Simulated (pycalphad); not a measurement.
Effect of Ti content in Al-Ti

All values are pycalphad results on the COST 507 light-alloy database (1999) (1 atm), not direct measurements. These are 1990s assessments: newer ones move some temperatures and phases. Phase fractions are per mole of atoms.

```
alloy             liquidus (K)  first solid  solidus (K)           phases at 575 K
----------------  ------------  -----------  -----------  ------------------------
Al-0.7Ti (at.%)           1166    AL3M_D022          938  fcc 0.97, AL3M_D022 0.03
Al-1.41Ti (at.%)          1256    AL3M_D022          938  fcc 0.95, AL3M_D022 0.05
Al-2.82Ti (at.%)          1353    AL3M_D022          938  fcc 0.89, AL3M_D022 0.11
Al-4.23Ti (at.%)          1412    AL3M_D022          938  fcc 0.83, AL3M_D022 0.17
```

Database names, with the compositions (at.%) that they take in these runs: AL3M_D022: Al 75 Ti 25.
